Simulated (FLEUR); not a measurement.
# 1 ML Fe on Cu(111), fcc site, 1 substrate layers: cost and accuracy of all numerical settings together, part 2 of 3

Two starts of 1 ML Fe on Cu(111), fcc site, 1 substrate layers are run at each rung of all numerical settings together. Which rung is enough?

FLEUR MaX-R8.1; PBE; all-electron FLAPW film, Dirac cores, scalar-relativistic bands.

So far, largest spin moment in the muffin-tin sphere (μB): step 2 (rung 1 (Kmax 2.34 1/bohr, mesh 6×6×1), start ferro +) 2.26; step 3 (rung 1 (Kmax 2.34 1/bohr, mesh 6×3×1), start antiferro q=(0,1/2,0) +-) 2.33.

## (4) Rung 2 (Kmax 2.88 1/bohr, mesh 8×8×1), start ferro +

The k list default-1 (kpts.xml, not shown) is a Γ-centred 8×8×1 mesh.

inp.xml reads:

```
<?xml version="1.0" encoding="UTF-8" standalone="no"?>
<fleurInput fleurInputVersion="0.39">
   <comment>
      FeCu
   </comment>
   <calculationSetup>
      <cutoffs Kmax="2.88" Gmax="8.6" GmaxXC="8.6" numbands="0"/>
      <scfLoop itmax="120" minDistance="0.00002" maxIterBroyd="15" imix="Anderson" alpha="0.03" precondParam="0.0" spinf="2.0" sdNocoIR="T"/>
      <coreElectrons ctail="T" frcor="F" kcrel="0" coretail_lmax="0"/>
      <xcFunctional name="pbe" relativisticCorrections="F"/>
      <magnetism jspins="2"/>
      <soc l_soc="F" theta="0.0" phi="0.0" spav="F"/>
      <expertModes spex="0" secvar="F"/>
      <geometryOptimization l_f="F" forcealpha="1.0" forcemix="BFGS" epsdisp="0.00001" epsforce="0.00001"/>
      <ldaU l_linMix="F" mixParam="0.05" spinf="1.0"/>
   </calculationSetup>
   <cell>
      <bzIntegration valenceElectrons="27.0" mode="hist" fermiSmearingEnergy="0.00183747">
         <kPointListSelection listName="default-1"/>
         <xi:include xmlns:xi="http://www.w3.org/2001/XInclude" href="kpts.xml"> </xi:include>
      </bzIntegration>
      <xi:include xmlns:xi="http://www.w3.org/2001/XInclude" href="sym.xml"> </xi:include>
      <filmLattice scale="1.0" dVac="9.26" dTilda="11.76">
         <bravaisMatrixFilm>
            <row-1>    4.8305005380205230     0.0000005592455493</row-1>
            <row-2>   -2.4152507533376184     4.1833358992959262</row-2>
         </bravaisMatrixFilm>
         <vacuumEnergyParameters vacuum="1" spinUp="-.25" spinDown="-.25"/>
         <vacuumEnergyParameters vacuum="2" spinUp="-.25" spinDown="-.25"/>
      </filmLattice>
   </cell>
   <atomSpecies>
      <species name="Copper (Cu)" element="Cu" atomicNumber="29">
         <mtSphere radius="2.28" gridPoints="753" logIncrement="0.016"/>
         <atomicCutoffs lmax="6" lnonsphr="6"/>
         <electronConfig flipSpins="F">
            <coreConfig>(1s1/2) (2s1/2) (2p1/2) (2p3/2) (3s1/2) (3p1/2) (3p3/2)</coreConfig>
            <valenceConfig>(4s1/2) (3d3/2) (3d5/2)</valenceConfig>
            <stateOccupation state="(4s1/2)" spinUp="0.500000" spinDown="0.500000"/>
         </electronConfig>
         <energyParameters s="4" p="4" d="3" f="4"/>
      </species>
      <species name="Iron (Fe) 2.801" element="Fe" atomicNumber="26">
         <mtSphere radius="2.28" gridPoints="753" logIncrement="0.016"/>
         <atomicCutoffs lmax="6" lnonsphr="6"/>
         <electronConfig flipSpins="F">
            <coreConfig>(1s1/2) (2s1/2) (2p1/2) (2p3/2)</coreConfig>
            <valenceConfig>(3s1/2) (3p1/2) (3p3/2) (4s1/2) (3d3/2) (3d5/2)</valenceConfig>
            <stateOccupation state="(3d3/2)" spinUp="1.4005" spinDown="0.9995"/>
            <stateOccupation state="(3d5/2)" spinUp="3.0" spinDown="0.6"/>
         </electronConfig>
         <energyParameters s="4" p="4" d="3" f="4"/>
         <lo type="SCLO" l="0" n="3" eDeriv="0"/>
         <lo type="SCLO" l="1" n="3" eDeriv="0"/>
      </species>
   </atomSpecies>
   <atomGroups>
      <atomGroup species="Copper (Cu)">
         <filmPos label="                   1">.0000000000 .0000000000 -1.9510670396</filmPos>
         <force calculate="T" relaxXYZ="TTT"/>
      </atomGroup>
      <atomGroup species="Iron (Fe) 2.801">
         <filmPos label="                   2">-1.000/3.000 1.000/3.000 1.9510670396</filmPos>
         <force calculate="T" relaxXYZ="TTT"/>
      </atomGroup>
   </atomGroups>
   <output dos="F" band="F" slice="F">
      <bandDOS minEnergy="-.5*Htr" maxEnergy="0.5*Htr" sigma="0.015" storeEVData="T"/>
      <plotting iplot="0" polar="F">
         <plot TwoD="T" vec1="  1.0  0.0  0.0" vec2="  0.0  1.0  0.0" vec3="  0.0  0.0  1.0" zero="  0.0  0.0 -0.5" file="plot"/>
      </plotting>
      <moessbauerParams electricFieldGradient="F" isomerShift="F" coreHyperfine="F" valenceHyperfine="F"/>
   </output>
</fleurInput>
```

crystal.txt reads:

```
FeCu
&input film=T cartesian=F /
2.55619080201  0.00000029594  0.00000000000
-1.27809565730  2.21372602349  0.00000000000
0.00000000000  0.00000000000  1.00000000000
1.8897261246
1.0 1.0 1.0

2
29 0.00000000000  0.00000000000  -1.95106703958
26 0.66666666667  0.33333333333  1.95106703958 : 2.801

&kpt div1=8 div2=8 div3=1 gamma=T /
```

Launch:

```bash
$ OMP_NUM_THREADS=1 inpgen -f crystal.txt > inpgen.log  # inp.xml is then edited as shown
$ OMP_NUM_THREADS=1 mpirun -n 4 fleur_MPI > fleur.log
```

The program printed:

```text
[banner, memory and clock lines left out]
Welcome to FLEUR        (www.flapw.de)
      MaX-Release 8.1          (www.max-centre.eu)

 ========== k-point set info ==========
 Selected k-point list: default-1
 k-point list type: mesh
 0 x 0 x 0
 Number of k points: 12

 [... set-up left out ...]
 Iteration:     1   Distance:     135.65980790 me/bohr^3
 Iteration:     2   Distance:      25.86461481 me/bohr^3
 Iteration:     3   Distance:      17.62206552 me/bohr^3
 Iteration:     4   Distance:      14.23403724 me/bohr^3
 Iteration:     5   Distance:       6.84634264 me/bohr^3
[...]
<sumOfEigenvalues value="    -1710.1266967277">
               <coreElectrons value="-1685.1950130085"/>
               <valenceElectrons value="-24.9316837192"/>
            </sumOfEigenvalues>
         [... left out ...]
            <freeEnergy value="-2927.6971778359"/>
            <extrapolationTo0K value="-2927.6967805295"/>
         </totalEnergy>
         <densityConvergence units="me/bohr^3">
            <chargeDensity spin="1" distance="0.0000127692"/>
            <chargeDensity spin="2" distance="0.0000089901"/>
            <overallChargeDensity distance="0.0000152331"/>
            <spinDensity distance="0.0000159906"/>
         </densityConvergence>
      </iteration>
```

It took 18 s on 4 MPI ranks of Intel Xeon Platinum 8488C (Sapphire Rapids), shared host; peak memory 0.25 GiB; 72 s of CPU time.

Read from the output:

- free energy: -79666.6987 eV
- program's band gap on this mesh (in a metal only a level spacing): 0.02217 eV
- magnetization: 2.751 μB
- final state: ferromagnetic
- largest moment: 2.668 μB

The largest moment moves by +0.40 μB from rung 1, at 2.0 times its CPU time.

## (5) Rung 2 (Kmax 2.88 1/bohr, mesh 8×4×1), start antiferro q=(0,1/2,0) +-

The k list default-1 (kpts.xml, not shown) is a Γ-centred 8×4×1 mesh.

inp.xml: that of step 4 with these lines changed.

```diff
@@ -17,3 +17,3 @@
    <cell>
-      <bzIntegration valenceElectrons="27.0" mode="hist" fermiSmearingEnergy="0.00183747">
+      <bzIntegration valenceElectrons="54.0" mode="hist" fermiSmearingEnergy="0.00183747">
          <kPointListSelection listName="default-1"/>
@@ -24,4 +24,4 @@
          <bravaisMatrixFilm>
-            <row-1>    4.8305005380205230     0.0000005592455493</row-1>
-            <row-2>   -2.4152507533376184     4.1833358992959262</row-2>
+            <row-1>    4.8305009121673983     0.0000006099657985</row-1>
+            <row-2>   -4.8305019686565833     8.3666710998467195</row-2>
          </bravaisMatrixFilm>
@@ -55,2 +55,15 @@
       </species>
+      <species name="Iron (Fe) -2.801" element="Fe" atomicNumber="26">
+         <mtSphere radius="2.28" gridPoints="753" logIncrement="0.016"/>
+         <atomicCutoffs lmax="6" lnonsphr="6"/>
+         <electronConfig flipSpins="F">
+            <coreConfig>(1s1/2) (2s1/2) (2p1/2) (2p3/2)</coreConfig>
+            <valenceConfig>(3s1/2) (3p1/2) (3p3/2) (4s1/2) (3d3/2) (3d5/2)</valenceConfig>
+            <stateOccupation state="(3d3/2)" spinUp="0.9995" spinDown="1.4005"/>
+            <stateOccupation state="(3d5/2)" spinUp="0.6" spinDown="3.0"/>
+         </electronConfig>
+         <energyParameters s="4" p="4" d="3" f="4"/>
+         <lo type="SCLO" l="0" n="3" eDeriv="0"/>
+         <lo type="SCLO" l="1" n="3" eDeriv="0"/>
+      </species>
    </atomSpecies>
@@ -61,4 +74,12 @@
       </atomGroup>
+      <atomGroup species="Copper (Cu)">
+         <filmPos label="                   2">.0000000000 1.000/2.000 -1.9510670396</filmPos>
+         <force calculate="T" relaxXYZ="TTT"/>
+      </atomGroup>
       <atomGroup species="Iron (Fe) 2.801">
-         <filmPos label="                   2">-1.000/3.000 1.000/3.000 1.9510670396</filmPos>
+         <filmPos label="                   3">-1.000/3.000 1.000/6.000 1.9510670396</filmPos>
+         <force calculate="T" relaxXYZ="TTT"/>
+      </atomGroup>
+      <atomGroup species="Iron (Fe) -2.801">
+         <filmPos label="                   4">-1.000/3.000 -1.000/3.000 1.9510670396</filmPos>
          <force calculate="T" relaxXYZ="TTT"/>
```

crystal.txt reads:

```
FeCu
&input film=T cartesian=F /
2.55619100000  0.00000032278  0.00000000000
-2.55619155907  4.42745167722  0.00000000000
0.00000000000  0.00000000000  1.00000000000
1.8897261246
1.0 1.0 1.0

4
29 0.00000000000  0.00000000000  -1.95106703958
29 0.00000000000  0.50000000000  -1.95106703958
26 0.66666650000  0.16666650000  1.95106703958 : 2.801
26 0.66666650000  0.66666650000  1.95106703958 : -2.801

&kpt div1=8 div2=4 div3=1 gamma=T /
```

The program printed:

```text
[banner, memory and clock lines left out]
Welcome to FLEUR        (www.flapw.de)
      MaX-Release 8.1          (www.max-centre.eu)

 ========== k-point set info ==========
 Selected k-point list: default-1
 k-point list type: mesh
 0 x 0 x 0
 Number of k points: 20

 [... set-up left out ...]
 Iteration:     1   Distance:     135.83258394 me/bohr^3
 Iteration:     2   Distance:      28.61321857 me/bohr^3
 Iteration:     3   Distance:      19.30715174 me/bohr^3
 Iteration:     4   Distance:      17.60024041 me/bohr^3
 Iteration:     5   Distance:      12.63859071 me/bohr^3
[...]
<sumOfEigenvalues value="    -3419.9288741046">
               <coreElectrons value="-3370.1947811311"/>
               <valenceElectrons value="-49.7340929735"/>
            </sumOfEigenvalues>
         [... left out ...]
            <freeEnergy value="-5855.3831801260"/>
            <extrapolationTo0K value="-5855.3823241345"/>
         </totalEnergy>
         <densityConvergence units="me/bohr^3">
            <chargeDensity spin="1" distance="0.0000108919"/>
            <chargeDensity spin="2" distance="0.0000101052"/>
            <overallChargeDensity distance="0.0000141335"/>
            <spinDensity distance="0.0000155480"/>
         </densityConvergence>
      </iteration>
```

Wall time 70 s (4 MPI ranks); peak memory 0.73 GiB; 4.6 min of CPU time.

Read from the output:

```
free energy                                                       : -159333.0933 eV
program's band gap on this mesh (in a metal only a level spacing) : 0.01102 eV
magnetization                                                     : 0 μB
final state                                                       : antiferromagnetic
largest moment                                                    : 2.504 μB
```

This start lies +152.1 meV a seeded atom from the first, a change of +208.3 meV since rung 1; its largest moment is 2.50 μB.

## (6) Rung 3 (Kmax 3.6 1/bohr, mesh 12×12×1), start ferro +

The k list default-1 (kpts.xml, not shown) is a Γ-centred 12×12×1 mesh.

inp.xml: that of step 5 with these lines changed.

```diff
@@ -6,3 +6,3 @@
    <calculationSetup>
-      <cutoffs Kmax="2.88" Gmax="8.6" GmaxXC="8.6" numbands="0"/>
+      <cutoffs Kmax="3.6" Gmax="10.8" GmaxXC="10.8" numbands="0"/>
       <scfLoop itmax="120" minDistance="0.00002" maxIterBroyd="15" imix="Anderson" alpha="0.03" precondParam="0.0" spinf="2.0" sdNocoIR="T"/>
@@ -17,3 +17,3 @@
    <cell>
-      <bzIntegration valenceElectrons="54.0" mode="hist" fermiSmearingEnergy="0.00183747">
+      <bzIntegration valenceElectrons="27.0" mode="hist" fermiSmearingEnergy="0.00183747">
          <kPointListSelection listName="default-1"/>
@@ -24,4 +24,4 @@
          <bravaisMatrixFilm>
-            <row-1>    4.8305009121673983     0.0000006099657985</row-1>
-            <row-2>   -4.8305019686565833     8.3666710998467195</row-2>
+            <row-1>    4.8305005380205230     0.0000005592455493</row-1>
+            <row-2>   -2.4152507533376184     4.1833358992959262</row-2>
          </bravaisMatrixFilm>
@@ -34,3 +34,3 @@
          <mtSphere radius="2.28" gridPoints="753" logIncrement="0.016"/>
-         <atomicCutoffs lmax="6" lnonsphr="6"/>
+         <atomicCutoffs lmax="8" lnonsphr="6"/>
          <electronConfig flipSpins="F">
@@ -44,3 +44,3 @@
          <mtSphere radius="2.28" gridPoints="753" logIncrement="0.016"/>
-         <atomicCutoffs lmax="6" lnonsphr="6"/>
+         <atomicCutoffs lmax="8" lnonsphr="6"/>
          <electronConfig flipSpins="F">
@@ -50,15 +50,2 @@
             <stateOccupation state="(3d5/2)" spinUp="3.0" spinDown="0.6"/>
-         </electronConfig>
-         <energyParameters s="4" p="4" d="3" f="4"/>
-         <lo type="SCLO" l="0" n="3" eDeriv="0"/>
-         <lo type="SCLO" l="1" n="3" eDeriv="0"/>
-      </species>
-      <species name="Iron (Fe) -2.801" element="Fe" atomicNumber="26">
-         <mtSphere radius="2.28" gridPoints="753" logIncrement="0.016"/>
-         <atomicCutoffs lmax="6" lnonsphr="6"/>
-         <electronConfig flipSpins="F">
-            <coreConfig>(1s1/2) (2s1/2) (2p1/2) (2p3/2)</coreConfig>
-            <valenceConfig>(3s1/2) (3p1/2) (3p3/2) (4s1/2) (3d3/2) (3d5/2)</valenceConfig>
-            <stateOccupation state="(3d3/2)" spinUp="0.9995" spinDown="1.4005"/>
-            <stateOccupation state="(3d5/2)" spinUp="0.6" spinDown="3.0"/>
          </electronConfig>
@@ -74,12 +61,4 @@
       </atomGroup>
-      <atomGroup species="Copper (Cu)">
-         <filmPos label="                   2">.0000000000 1.000/2.000 -1.9510670396</filmPos>
-         <force calculate="T" relaxXYZ="TTT"/>
-      </atomGroup>
       <atomGroup species="Iron (Fe) 2.801">
-         <filmPos label="                   3">-1.000/3.000 1.000/6.000 1.9510670396</filmPos>
-         <force calculate="T" relaxXYZ="TTT"/>
-      </atomGroup>
-      <atomGroup species="Iron (Fe) -2.801">
-         <filmPos label="                   4">-1.000/3.000 -1.000/3.000 1.9510670396</filmPos>
+         <filmPos label="                   2">-1.000/3.000 1.000/3.000 1.9510670396</filmPos>
          <force calculate="T" relaxXYZ="TTT"/>
```

crystal.txt reads:

```
FeCu
&input film=T cartesian=F /
2.55619080201  0.00000029594  0.00000000000
-1.27809565730  2.21372602349  0.00000000000
0.00000000000  0.00000000000  1.00000000000
1.8897261246
1.0 1.0 1.0

2
29 0.00000000000  0.00000000000  -1.95106703958
26 0.66666666667  0.33333333333  1.95106703958 : 2.801

&kpt div1=12 div2=12 div3=1 gamma=T /
```

The program printed:

```text
[banner, memory and clock lines left out]
Welcome to FLEUR        (www.flapw.de)
      MaX-Release 8.1          (www.max-centre.eu)

 ========== k-point set info ==========
 Selected k-point list: default-1
 k-point list type: mesh
 0 x 0 x 0
 Number of k points: 20

 [... set-up left out ...]
 Iteration:     1   Distance:     133.34312681 me/bohr^3
 Iteration:     2   Distance:      22.43574054 me/bohr^3
 Iteration:     3   Distance:      13.80858324 me/bohr^3
 Iteration:     4   Distance:      10.72336891 me/bohr^3
 Iteration:     5   Distance:       6.05683447 me/bohr^3
[...]
<sumOfEigenvalues value="    -1709.3572041131">
               <coreElectrons value="-1684.5905022998"/>
               <valenceElectrons value="-24.7667018133"/>
            </sumOfEigenvalues>
         [... left out ...]
            <freeEnergy value="-2927.7834447711"/>
            <extrapolationTo0K value="-2927.7831041322"/>
         </totalEnergy>
         <densityConvergence units="me/bohr^3">
            <chargeDensity spin="1" distance="0.0000032232"/>
            <chargeDensity spin="2" distance="0.0000088719"/>
            <overallChargeDensity distance="0.0000094688"/>
            <spinDensity distance="0.0000094096"/>
         </densityConvergence>
      </iteration>
```

The job ended after 30 s (4 MPI ranks; peak memory 0.3 GiB; 2 min of CPU time).

Numbers from this step:

```yaml
free_energy: -79669.0462 eV
program_s_band_gap_on_this_mesh_in_a_metal_only_a_level_spacing: 0.04228 eV
magnetization: 2.782 μB
final_state: ferromagnetic
largest_moment: 2.727 μB
```

The largest moment moves by +0.06 μB from rung 2, at 1.6 times its CPU time.

## (7) Rung 3 (Kmax 3.6 1/bohr, mesh 12×6×1), start antiferro q=(0,1/2,0) +-

The k list default-1 (kpts.xml, not shown) is a Γ-centred 12×6×1 mesh.

inp.xml: that of step 6 with these lines changed.

```diff
@@ -17,3 +17,3 @@
    <cell>
-      <bzIntegration valenceElectrons="27.0" mode="hist" fermiSmearingEnergy="0.00183747">
+      <bzIntegration valenceElectrons="54.0" mode="hist" fermiSmearingEnergy="0.00183747">
          <kPointListSelection listName="default-1"/>
@@ -24,4 +24,4 @@
          <bravaisMatrixFilm>
-            <row-1>    4.8305005380205230     0.0000005592455493</row-1>
-            <row-2>   -2.4152507533376184     4.1833358992959262</row-2>
+            <row-1>    4.8305009121673983     0.0000006099657985</row-1>
+            <row-2>   -4.8305019686565833     8.3666710998467195</row-2>
          </bravaisMatrixFilm>
@@ -55,2 +55,15 @@
       </species>
+      <species name="Iron (Fe) -2.801" element="Fe" atomicNumber="26">
+         <mtSphere radius="2.28" gridPoints="753" logIncrement="0.016"/>
+         <atomicCutoffs lmax="8" lnonsphr="6"/>
+         <electronConfig flipSpins="F">
+            <coreConfig>(1s1/2) (2s1/2) (2p1/2) (2p3/2)</coreConfig>
+            <valenceConfig>(3s1/2) (3p1/2) (3p3/2) (4s1/2) (3d3/2) (3d5/2)</valenceConfig>
+            <stateOccupation state="(3d3/2)" spinUp="0.9995" spinDown="1.4005"/>
+            <stateOccupation state="(3d5/2)" spinUp="0.6" spinDown="3.0"/>
+         </electronConfig>
+         <energyParameters s="4" p="4" d="3" f="4"/>
+         <lo type="SCLO" l="0" n="3" eDeriv="0"/>
+         <lo type="SCLO" l="1" n="3" eDeriv="0"/>
+      </species>
    </atomSpecies>
@@ -61,4 +74,12 @@
       </atomGroup>
+      <atomGroup species="Copper (Cu)">
+         <filmPos label="                   2">.0000000000 1.000/2.000 -1.9510670396</filmPos>
+         <force calculate="T" relaxXYZ="TTT"/>
+      </atomGroup>
       <atomGroup species="Iron (Fe) 2.801">
-         <filmPos label="                   2">-1.000/3.000 1.000/3.000 1.9510670396</filmPos>
+         <filmPos label="                   3">-1.000/3.000 1.000/6.000 1.9510670396</filmPos>
+         <force calculate="T" relaxXYZ="TTT"/>
+      </atomGroup>
+      <atomGroup species="Iron (Fe) -2.801">
+         <filmPos label="                   4">-1.000/3.000 -1.000/3.000 1.9510670396</filmPos>
          <force calculate="T" relaxXYZ="TTT"/>
```

crystal.txt reads:

```
FeCu
&input film=T cartesian=F /
2.55619100000  0.00000032278  0.00000000000
-2.55619155907  4.42745167722  0.00000000000
0.00000000000  0.00000000000  1.00000000000
1.8897261246
1.0 1.0 1.0

4
29 0.00000000000  0.00000000000  -1.95106703958
29 0.00000000000  0.50000000000  -1.95106703958
26 0.66666650000  0.16666650000  1.95106703958 : 2.801
26 0.66666650000  0.66666650000  1.95106703958 : -2.801

&kpt div1=12 div2=6 div3=1 gamma=T /
```

The program printed:

```text
[banner, memory and clock lines left out]
Welcome to FLEUR        (www.flapw.de)
      MaX-Release 8.1          (www.max-centre.eu)

 ========== k-point set info ==========
 Selected k-point list: default-1
 k-point list type: mesh
 0 x 0 x 0
 Number of k points: 40

 [... set-up left out ...]
 Iteration:     1   Distance:     133.64270576 me/bohr^3
 Iteration:     2   Distance:      25.33595352 me/bohr^3
 Iteration:     3   Distance:      15.76530187 me/bohr^3
 Iteration:     4   Distance:      12.71891073 me/bohr^3
 Iteration:     5   Distance:      10.37270433 me/bohr^3
[...]
<sumOfEigenvalues value="    -3418.5810976815">
               <coreElectrons value="-3369.0885280526"/>
               <valenceElectrons value="-49.4925696289"/>
            </sumOfEigenvalues>
         [... left out ...]
            <freeEnergy value="-5855.5580299940"/>
            <extrapolationTo0K value="-5855.5570038094"/>
         </totalEnergy>
         <densityConvergence units="me/bohr^3">
            <chargeDensity spin="1" distance="0.0000098099"/>
            <chargeDensity spin="2" distance="0.0000093313"/>
            <overallChargeDensity distance="0.0000135433"/>
            <spinDensity distance="0.0000135349"/>
         </densityConvergence>
      </iteration>
```

The job ended after 3 min (4 MPI ranks; peak memory 1.1 GiB; 12 min of CPU time).

Read from the output:

* free energy: -159337.8512 eV
* program's band gap on this mesh (in a metal only a level spacing): 0.02242 eV
* magnetization: 0 μB
* final state: antiferromagnetic
* largest moment: 2.558 μB

This start lies +120.5 meV a seeded atom from the first, a change of -31.5 meV since rung 2; its largest moment is 2.56 μB.

[end of part 2 of 3]

[Logs and program files are shortened in this print: banners, set-up blocks, solver, clock and traceback lines can be left out without a mark of their own.]

[Logs are printed without paths, hosts, clocks, repeated set-up lines and the standing remarks that a program may print on its own settings, such as how far it seeks lower states.]

[Hosts, paths, dates, database ids (printed as entryN), source tags and the programs' standing remarks are cut or masked in the printed files.]

[Where a cell is said to come from a database of computed structures, the database is the Materials Project.]
